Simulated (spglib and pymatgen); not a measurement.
Space group I4/mcm (No. 140); a = 6.2826 Å, b = 6.2826 Å, c = 5.6274 Å, α = 90.00°, β = 90.00°, γ = 90.00°

```tsv
atom	site	symmetry	x	y	z
Sc	8h	m.2m	0.3216	0.1784	0.0000
Co	4a	422	0.0000	0.0000	0.2500
```

Expand the sites to the full conventional cell.

12 atoms, in fractional coordinates:

```tsv
atom	x	y	z
Sc	0.1784	0.3216	0.5000
Sc	0.1784	0.6784	0.0000
Sc	0.3216	0.1784	0.0000
Sc	0.3216	0.8216	0.5000
Sc	0.6784	0.1784	0.5000
Sc	0.6784	0.8216	0.0000
Sc	0.8216	0.3216	0.0000
Sc	0.8216	0.6784	0.5000
Co	0.0000	0.0000	0.2500
Co	0.0000	0.0000	0.7500
Co	0.5000	0.5000	0.2500
Co	0.5000	0.5000	0.7500
```

Structure: Materials Project mp-30562, relaxed with DFT. By spglib and pymatgen, symprec 0.01 Å.
